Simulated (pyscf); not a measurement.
H₃C–CH=N• -> HC≡N + CH₃• (bond scission; doublet surface; C–C broken, none formed). Structures and frequencies: ωB97X-D3(BJ)/def2-SVP in PySCF. MP2 and CC: frozen core, UHF for open shells. ΔMP2 is the change of the MP2 total energy from the triple- to the quadruple-zeta basis. Energies in kcal/mol from the reactant's lowest minimum found.

```json
[
 {"level": "ωB97X-D3(BJ)/def2-TZVP", "barrier": "33.5", "reaction energy": "+27.7"},
 {"level": "PBE/def2-TZVP", "barrier": "30.3", "reaction energy": "+27.8"},
 {"level": "B3LYP-D3(BJ)/def2-TZVP", "barrier": "30.1", "reaction energy": "+25.5"},
 {"level": "MP2/def2-QZVPP", "barrier": "31.1", "reaction energy": "+10.7"},
 {"level": "CCSD/def2-TZVPP", "barrier": "30.8", "reaction energy": "+21.3"},
 {"level": "CCSD(T)/def2-TZVPP", "barrier": "29.5", "reaction energy": "+21.1"},
 {"level": "CCSD(T)/def2-TZVPP + ΔMP2(QZVPP)", "barrier": "29.8", "reaction energy": "+21.3"}
]
```

This is the saddle that the search found; another between the same sides may lie lower. The CCSD(T) − MP2 part came from the unnamed code, without density fitting, on the same reference. A UHF reference is spin-contaminated (<S²> up to 0.99), which harms MP2 most.
